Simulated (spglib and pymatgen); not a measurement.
```cif
data_O32Tl4W8Y4
_chemical_formula_sum 'Y4 Tl4 W8 O32'
_space_group_name_H-M_alt 'C2/c'
_space_group_IT_number 15
_space_group_name_Hall '-C 2yc'
_cell_length_a 10.96040
_cell_length_b 10.67169
_cell_length_c 7.49092
_cell_angle_alpha 90.000
_cell_angle_beta 130.309
_cell_angle_gamma 90.000
loop_
_atom_site_label
_atom_site_type_symbol
_atom_site_symmetry_multiplicity
_atom_site_Wyckoff_symbol
_atom_site_fract_x
_atom_site_fract_y
_atom_site_fract_z
_atom_site_occupancy
Y1 Y 4 e 0.00000 0.22401 0.25000 1
Tl1 Tl 4 e 0.00000 0.20594 0.75000 1
W1 W 8 f 0.19538 0.49471 0.21795 1
O1 O 8 f 0.31291 0.06662 0.05948 1
O2 O 8 f 0.21839 0.15635 0.62442 1
O3 O 8 f 0.01977 0.39010 0.46675 1
O4 O 8 f 0.13096 0.08621 0.19001 1
```

Decompose the zone-centre vibrations into irreducible representations and say which are IR or Raman active.

Point group 2/m, 24 atoms in the primitive cell, 72 modes. Γ = 17Ag + 19Bg + 17Au + 19Bu. Acoustic: Au + 2Bu. IR active: 16Au + 17Bu. Raman active: 17Ag + 19Bg. Silent: none. (Labels as in phonopy's character tables, standard setting.)

Structure: Materials Project mp-1207646, relaxed with DFT. Analysis: spglib and pymatgen, 0.01 Å.
